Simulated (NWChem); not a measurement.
**Atomisation of C$_{3}$H$_{5}$FOSi**

SMILES: C1=C([C@@H](O1)[SiH3])F
```xyz
11

F     -1.1997     1.8278    -0.4948
C     -0.9864     0.5505    -0.1981
C     -1.4668    -0.6564    -0.5761
O     -0.6150    -1.4137     0.2440
C      0.0059    -0.1431     0.6982
Si     1.8432    -0.1479     0.1655
H     -2.1975    -1.1262    -1.2464
H     -0.1397    -0.0179     1.7931
H      2.4536     1.1918     0.4766
H      2.5810    -1.2122     0.9272
H      1.8989    -0.4122    -1.3097
```
Charge 0, spin multiplicity 1.

Program: NWChem. All single points use one geometry, from PBE/def2-SVP, with no frequency check, so it may be a saddle point. It is one conformer; others weren't searched.

Basis set: def2-SVP. The atomisation energy is electronic alone: no zero-point, thermal, spin-orbit or counterpoise terms. No value is extrapolated to the basis-set limit. Free atoms are single determinants with multiplicities F 2, C 3, O 3, Si 3, H 2. Correlated methods freeze the same cores in atoms and molecule, 10 orbitals in all.

| method | atomisation energy (kcal/mol) | relative cost |
|---|---|---|
| HF | 708.3 | 1 |
| MP2 | 976.7 | under 3 |
| PBE | 1054.9 | under 3 |
| B3LYP | 1010.3 | under 3 |
| BLYP | 1015.5 | under 3 |
| PBE0 | 1023.1 | under 3 |
| TPSS | 1031.2 | 4 |
| LC-wPBE (omega 0.3 per bohr) | 1038.0 | 20 |

The values span 346.5 kcal/mol, from HF (lowest) to PBE (highest). The cost column gives rough processor time relative to HF; each entry includes its own SCF. Costs are the molecule's.

B3LYP has NWChem's definition, with VWN1-RPA local correlation. GW and range-separated runs recompute their integrals, the others keep them in memory, which bears on the times. The structure started from a generated list of species. No SCF solution was tested for a lower state. Open-shell Hartree-Fock references start from PBE0 orbitals; any time given for them includes that run.
